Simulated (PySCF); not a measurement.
Gas-phase reaction: PH = P + H

Method: PySCF energies plus ideal-gas RRHO corrections (1 bar). The comparison is the NASA 1993 polynomial table, which mixes measured and estimated data. † marks an energy on the PBE0/def2-TZVP geometry and frequencies. Open shells (unrestricted): PH (multiplicity 3), P (multiplicity 4), H (multiplicity 2). The table's entry may be an old estimate for PH (not checked at source).

PBE0/def2-QZVP† gives ΔH°(298 K) = 299.5 kJ.

Question: What does LDA/def2-TZVP† give, and where does the table lie?

Answer: LDA/def2-TZVP†: 338.8 kJ. Table: 298.3 kJ.
